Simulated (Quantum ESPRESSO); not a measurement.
# Quick settings and what they miss: TaW (P1, 2 atoms in the cell)

Self-consistent single point.

```yaml
crystal:
  lattice:
    - [1.61413, -2.30702, 0.00000]
    - [1.61413, 2.30702, 0.00000]
    - [0.00000, 0.00000, 4.52140]
  atoms:
    - { symbol: Ta, position: [0.98764, 0.00114, 0.01151] }
    - { symbol: W, position: [0.51236, 0.49886, 0.48849] }
```

Method: PBEsol, GBRV 1.5 ultrasoft (PBESOL) pseudopotentials (plane waves; Quantum ESPRESSO 7.5).

Base settings: ecutwfc = 40 Ry; ecutrho = 320 Ry; occupations = smearing; smearing = cold; degauss = 0.0073499 Ry; potentials = {Ta: ta_pbesol_v1.uspp.F.UPF, W: w_pbesol_v1.2.uspp.F.UPF}; K_POINTS = automatic 10 10 6 0 0 0; conv_thr = 1e-11 Ry.

Tight run (finer mesh or higher cutoff; not a proven limit): ecutwfc: 40 Ry → 56 Ry; ecutrho: 320 Ry → 448 Ry; conv_thr: 1e-11 Ry → 7.3e-11 Ry; K_POINTS: automatic 10 10 6 0 0 0 → automatic 14 14 9 0 0 0. It gave Fermi level (on the code's own zero) 20.18 eV; pressure -3.63 GPa; largest force (vector length) 1.320 eV/Å.

Quick runs, as changes from the base:
- A: the base itself
- B: ecutwfc: 40 Ry → 24 Ry; ecutrho: 320 Ry → 192 Ry; conv_thr: 1e-11 Ry → 7.3e-05 Ry; K_POINTS: automatic 10 10 6 0 0 0 → automatic 1 1 1 0 0 0
- C: ecutwfc: 40 Ry → 24 Ry; ecutrho: 320 Ry → 192 Ry; K_POINTS: automatic 10 10 6 0 0 0 → automatic 3 3 3 0 0 0
- D: ecutwfc: 40 Ry → 32 Ry; ecutrho: 320 Ry → 256 Ry; smearing: cold → mp; degauss: 0.0073499 Ry → 0.0099958 Ry; K_POINTS: automatic 10 10 6 0 0 0 → automatic 6 6 6 0 0 0
- E: ecutwfc: 40 Ry → 28 Ry; ecutrho: 320 Ry → 224 Ry; smearing: cold → gauss; degauss: 0.0073499 Ry → 0.036749 Ry; pseudopotentials: {Ta: ta_pbesol_v1.uspp.F.UPF, W: w_pbesol_v1.2.uspp.F.UPF} → {Ta: ta_lda_v1.uspp.F.UPF, W: w_lda_v1.2.uspp.F.UPF}; K_POINTS: automatic 10 10 6 0 0 0 → automatic 8 8 8 0 0 0 [LDA (PZ)]
- F: conv_thr: 1e-11 Ry → 7.3e-06 Ry; K_POINTS: automatic 10 10 6 0 0 0 → automatic 4 4 4 0 0 0

Energies are extrapolated to zero smearing width, which holds to low order in the width alone (under cold and Methfessel-Paxton smearing the free energy itself is taken).

Dashes: pressure of B, F, not trusted under this conv_thr with d or f elements; time of B, C, F, under 30 s; energy of E, another energy zero.

† marks runs with another functional, U, potentials or spin treatment: their distance from the tight run is not a convergence error alone.

The count of work is k-points × plane waves × bands × iterations; it is no time. Core times come from one kind of shared machine and are given to one figure; runs under 30 s give none.

The starting cell comes from a database of computed structures (which also holds hypothetical and non-ambient phases and stackings), without a prior relaxation at this level. Its atoms were displaced at random from the sites of space group no. 65. Spin polarisation is off. In the base run, with a pressure of about -6 GPa the cell is away from its equilibrium volume at this level. In the base run, forces exceed 1 eV/Å.

```csv
run,energy less tight (meV/atom),pressure less tight (GPa),largest miss in a force vector (eV/Å),count of work / tight,core time / tight (rough)
A,56.9,-2.70,0.029,0.25,0.4
B,22.9,–,5.892,0.00019,–
C,181.9,-9.00,0.337,0.0054,–
D,146.0,-0.76,0.045,0.061,0.09
E†,–,-4.73,0.038,0.12,0.2
F,93.8,–,0.145,0.017,–
```

Among the runs at the tight run's level, the energy misses run from 22.9 to 181.9 meV/atom.
